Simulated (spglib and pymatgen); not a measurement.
Simulated powder pattern, Cu Kα, λ = 1.54184 Å (kinematic, ideal powder, no thermal factors, no anomalous dispersion; the 14 strongest lines at most, above 1 %, up to 2θ = 90°):

| 2θ (°) | I/Imax (%) |
|---|---|
| 11.97 | 48 |
| 16.38 | 29 |
| 18.78 | 100 |
| 19.73 | 38 |
| 22.76 | 37 |
| 23.66 | 52 |
| 33.28 | 31 |
| 36.35 | 51 |
| 36.47 | 33 |
| 36.69 | 37 |
| 37.21 | 29 |
| 37.59 | 88 |
| 41.03 | 40 |
| 41.16 | 29 |

Pick the candidate that matches the pattern.
A) Ca(Ga3Te5)2, C2 (No. 5), a = 14.8348 Å, b = 14.6425 Å, c = 10.3584 Å, α = γ = 90.00°, β = 90.25°
B) Ca5P12Ir19, P-62m (No. 189), a = b = 12.6066 Å, c = 3.9756 Å, α = β = 90.00°, γ = 120.00°
C) Ca3Ga3Ir2, Pnma (No. 62), a = 8.1007 Å, b = 14.7817 Å, c = 5.8174 Å, α = β = γ = 90.00°

C, Ca3Ga3Ir2, Pnma (No. 62), a = 8.1007 Å, b = 14.7817 Å, c = 5.8174 Å, α = β = γ = 90.00°

Other candidates: Ca(Ga3Te5)2, DFT-relaxed, Materials Project mp-675750; Ca5P12Ir19, DFT-relaxed, Materials Project mp-18360.

Structure: Materials Project mp-31481, relaxed with DFT. Analysis: spglib and pymatgen, 0.01 Å.
